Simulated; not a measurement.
# A self-consistent single point of YAl2Ge2 (P1, 5 atoms in the cell) with the unnamed code

Level of theory: PBEsol, PAW files made with PBE (plane waves; the unnamed code).

This input was run:

Input for the unnamed code:
```yaml
# Y(AlGe)2
crystal:
  lattice:
    - [4.29086000, 0.00000000, 0.00000000]
    - [-2.14543000, 3.71599400, 0.00000000]
    - [0.00000000, 0.00000000, 6.62146000]
  atoms:
    - { symbol: Y, position: [0.00183000, 0.00523200, 0.00413400] }
    - { symbol: Al, position: [0.66517100, 0.33310400, 0.34698800] }
    - { symbol: Al, position: [0.33122200, 0.66645500, 0.64768200] }
    - { symbol: Ge, position: [0.66820300, 0.33701200, 0.74238400] }
    - { symbol: Ge, position: [0.33357500, 0.65819700, 0.25881200] }
kpoints:
  mp_grid: { grid: [5, 5, 3] }
hamiltonian:
  xc: pbesol
  pseudopotentials: { paw: { folder: ./paw }, kind: paw }
scf:
  occupations: { method: fermi_dirac, width: 0.1 }
output:
  forces: true
  eigenvalues: true
  stress: true
```

The program printed (abridged):

```
WARN basis.ecutwfc = 420 eV, the default
Pseudopotentials: kind: paw
Pseudopotential: Y, paw, valence charge 11
Pseudopotential: Al, paw, valence charge 3
Pseudopotential: Ge, paw, valence charge 14
Crystal: 5 atoms, lattice volume = 105.578 Å³
Basis set: ecut = 420 eV, 2057 PW (Γ), exchange–correlation on 60×60×90 points (8 copies of the dense FFT grid, shifted against one another)
Bands: 28, of which v1, the nominal top of the filled ones, is band 23 counted from 1 (22 counted from 0)
Symmetry: 1 space group operations
Space group: P1 (ITA 1), of the structure as read, at distance tolerance 4.7e-5 Å
k-points: 38 of 75 (time reversal used)
PAW frozen core: Y, regenerated for the run's functional, and the local potential with it
PAW frozen core: Al, regenerated for the run's functional, and the local potential with it
PAW frozen core: Ge, regenerated for the run's functional, and the local potential with it
Initial density: superposition of atomic densities (chi_scale 0.1, normalization cell, long waves kept (reshape's long-wave potential 0.03 eV rms))
Initial wavefunctions: pseudopotential atomic-orbital guess
Eigensolver: davidson
Functional: x = pbesol(κ = 0.804, μ = 0.12345679012345678), c = pbesol(β = 0.046)
SCF iter   1: F=—  HF=-13354.153507 eV  |F-HF|=—  |Δ(HF+E_count)|=         —  Δρ=3.46e-2  dr2=3.20e0  ethr=3.10e-3  ⟨swp⟩=6.0  Hψ=4601  notcnv=0
all-band conjugate gradients solve this SCF's bands
preconditioner: auto → Kerker (q_TF=auto, 2.367 Å⁻¹)
SCF iter   2: F=—  HF=-13353.738189 eV  |F-HF|=—  |Δ(HF+E_count)|=   4.15e-1  Δρ=2.03e-2  dr2=1.10e0  ethr=3.10e-3  ⟨swp⟩=3.5  Hψ=2254  notcnv=0
SCF iter   3: F=—  HF=-13353.564347 eV  |F-HF|=—  |Δ(HF+E_count)|=   1.74e-1  Δρ=6.29e-3  dr2=9.96e-2  ethr=2.45e-3  ⟨swp⟩=3.3  Hψ=2108  notcnv=0
SCF iter   4: F=—  HF=-13353.516079 eV  |F-HF|=—  |Δ(HF+E_count)|=   4.83e-2  Δρ=2.63e-3  dr2=1.57e-2  ethr=2.21e-4  ⟨swp⟩=2.0  Hψ=2173  notcnv=0
SCF iter   5: F=—  HF=-13353.513061 eV  |F-HF|=—  |Δ(HF+E_count)|=   3.02e-3  Δρ=1.00e-3  dr2=2.32e-3  ethr=3.49e-5  ⟨swp⟩=2.0  Hψ=1263  notcnv=0
SCF iter   6: F=—  HF=-13353.513051 eV  |F-HF|=—  |Δ(HF+E_count)|=   1.04e-5  Δρ=3.22e-4  dr2=2.58e-4  ethr=5.16e-6  ⟨swp⟩=2.2  Hψ=1493  notcnv=0
SCF iter   7: F=—  HF=-13353.513034 eV  |F-HF|=—  |Δ(HF+E_count)|=   1.64e-5  Δρ=5.74e-5  dr2=3.34e-6  ethr=5.74e-7  ⟨swp⟩=2.0  Hψ=1345  notcnv=0
SCF iter   8: F=—  HF=-13353.513009 eV  |F-HF|=—  |Δ(HF+E_count)|=   2.49e-5  Δρ=1.19e-5  dr2=2.26e-7  ethr=7.42e-9  ⟨swp⟩=2.0  Hψ=1904  notcnv=0
SCF iter   9: F=-13353.513009 eV  HF=-13353.513009 eV  |F-HF|=1.96e-8  |Δ(HF+E_count)|=   2.68e-8  Δρ=3.46e-6  dr2=1.32e-8  ethr=2.22e-10  ⟨swp⟩=5.2  Hψ=4058  notcnv=0
SCF 1 converged in 9 iterations: F = -13353.513009 eV  dr2 = 1.32e-8
SCF converged after 9 iterations
Free energy (F): -13353.513009 eV
Harris-Foulkes:  -13353.513009 eV  (|F-HF|=1.96e-8)
Internal energy: -13353.475055 eV  (E = F + TS)
E sigma→0 (E₀):  -13353.494032 eV
Entropy (-TS):   -0.037955 eV (-7.591 meV/atom)
Fermi energy:    9.430638 eV
--- Per-component energies (eV) ---
  E_band       = -374.905710
  E_kinetic    = 547.134040
  E_local      = -5382.447746  (includes V_loc(G=0)·N_el)
  E_nonlocal   = 486.310844
  E_hartree    = 2499.379521
  E_xc         = -395.197511
  E_vxc        = -395.299724  (∫ρ·V_xc dr)
  E_paw        = -7621.587760  (= ΣΔE_a)
  E_vpaw       = -629.356954  (= ΣTr[D̂ρ^β])
  E_aug_tail   = 0.000042  (compensation charges beyond the density's cutoff)
  E_ewald      = -3489.089414
  E_core_change = 2.022927  (= ΣΔE_core)
  E_smearing   = -0.037955  (= −TS)
  E_closure    = -0.000000  (closes the sum)
  Σ components = -13353.513009   (vs F -13353.513009, Δ=0.00e0)
--- Forces (eV/Å), atoms counted from 1 ---
  atom   1  Y      0.03833173    -0.12473120    -0.21618561
  atom   2  Al     0.14935151    -0.15877295     0.29508416
  atom   3  Al     0.03969071     0.08583510    -0.02670956
  atom   4  Ge    -0.02483987    -0.10416721    -0.08001474
  atom   5  Ge    -0.20253800     0.30184106     0.02781004
  max |Σ_I F_I| component: 1.57e-5 eV/Å
--- Stress (GPa, compression-positive) ---
       -1.901243      -0.114612       0.046386
       -0.114612      -2.375585      -0.060308
        0.046386      -0.060307      -3.361520
  P = ⅓ Tr σ = -2.5461 GPa (-25.461 kbar)
  The stress holds the Pulay correction. Without it, at fixed plane waves, as pw.x and ABINIT print it: P = -2.5638 GPa
--- Band table (eV; the first three rows and the last of 38) ---
  k-point 0: bands = ["-33.7659", "-15.1338", "-15.1325", "-15.1035", "-15.0941", "-15.0931", "-15.0882", "-15.0877", "-15.0636", "-15.0544", "-15.0533", "-13.8178", "-13.7622", "-13.7595", "-2.0949", "0.0946", "3.6222", "6.7911", "6.8692", [...]
  k-point 1: bands = ["-33.7659", "-15.1343", "-15.1331", "-15.1035", "-15.0948", "-15.0941", "-15.0869", "-15.0863", "-15.0636", "-15.0544", "-15.0533", "-13.8184", "-13.7622", "-13.7595", "-1.8143", "-0.5666", "4.8744", "7.1025", "7.1730", [...]
  k-point 2: bands = ["-33.7644", "-15.1331", "-15.1309", "-15.1022", "-15.0955", "-15.0944", "-15.0879", "-15.0857", "-15.0625", "-15.0545", "-15.0537", "-13.8069", "-13.8000", "-13.7673", "-1.7149", "0.2406", "4.0639", "4.9527", "6.5722", [...]
  k-point 37: bands = ["-33.7624", "-15.1313", "-15.1300", "-15.1015", "-15.0967", "-15.0936", "-15.0871", "-15.0848", "-15.0611", "-15.0558", "-15.0538", "-13.8356", "-13.7955", "-13.7870", "-0.8717", "0.1727", "3.5676", "4.2784", "5.6979", [...]
```

The run converged in 9 iterations.

The starting cell comes from a database of computed structures (which also holds hypothetical and non-ambient phases and stackings), without a prior relaxation at this level. Its atoms were displaced at random from the sites of space group no. 164. The unnamed code's pressure includes its estimate of the finite-basis (Pulay) stress.
